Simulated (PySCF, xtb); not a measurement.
SnHF2Br, SMILES [F][SnH]([F])[Br].

Harmonic wavenumbers (cm⁻¹) from xtb with GFN2-xTB at its own minimum, in rising order: 93, 102, 112, 223, 355, 361, 380, 425, 1370.

Question: What does B3LYP-D3(BJ)/def2-SVP in PySCF give at its own minimum? (Estimate from the structure and the level; the computed values follow.)

Answer: 118, 144, 179, 271, 538, 545, 642, 651, 1959. Paired by order, the mean absolute difference is 181 cm⁻¹ and the zero-point energies are 4.9 and 7.2 kcal/mol.
